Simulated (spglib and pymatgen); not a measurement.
Film: Ho(NiGe)2, I4/mmm (No. 139), a = b = 4.0248 Å, c = 9.6990 Å, α = β = γ = 90.00°.

Substrate: SrTiO3, Pm-3m (No. 221), a = b = c = 3.9127 Å, α = β = γ = 90.00°; face (110).

Problem. How well do low-index faces of Ho(NiGe)2 match SrTiO3 (110)? Give a small common cell within about 3 % in length and 1 % in angle.

Solution. Several could match; the one computed here: lattice matching after Zur and McGill, cells up to 250 Å², about 3 % in length and 1 % in angle, strain as put on the film; geometry alone, chemistry at the interface ignored.

| film face | film meshes | substrate meshes | area (Å²) | side 1 (Å) | side 2 (Å) | angle (°) | strain 1 (%) | strain 2 (%) |
|---|---|---|---|---|---|---|---|---|
| (001) | 7 | 5 | 108.3 | 3.91 | 27.67 | 90.0 | -2.8 | -1.8 |
| (100) | 4 | 7 | 151.6 | 3.91 | 38.73 | 90.0 | -2.8 | -0.2 |
| (110) | 4 | 5 | 108.3 | 5.53 | 19.56 | 90.0 | -1.6 | -0.4 |
| (101) | none | – | – | – | – | – | – | – |

SrTiO3: Structure: Materials Project mp-5229, relaxed with DFT.

The structure is the DFT-relaxed one (GGA, GGA+U or r2SCAN) of Materials Project entry mp-4291. Analysis: spglib and pymatgen, 0.01 Å.
